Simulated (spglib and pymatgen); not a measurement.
```
CELL_PARAMETERS angstrom
      4.42388     0.00000     0.00000
      2.14174     3.99410     0.00000
      0.11761     0.21028    10.89451
ATOMIC_POSITIONS crystal
  Te 0.98779 0.74376 0.99659
  Te 0.24992 0.00176 0.17519
  Te 0.24344 0.00986 0.66158
  Se 0.76719 0.22847 0.34191
  Se 0.76533 0.22355 0.82819
  Se 0.98633 0.79259 0.49645
```

**Question.** Give the reciprocal lattice vectors (with 2π) and the volume of the Brillouin zone.

**Answer.** rows in 1/Å:
```
 1.4203  -0.7616  -0.0006
 0.0000   1.5731  -0.0304
 0.0000   0.0000   0.5767
```

Zone volume 1.289 Å⁻³.

**Question.** How many irreducible k-points remain of a Γ-centred 11×11×4 mesh, with time reversal?

**Answer.** 243 of 484.

Structure: Materials Project mp-1217322, relaxed with DFT. (spglib and pymatgen; tolerance 0.01 Å.)
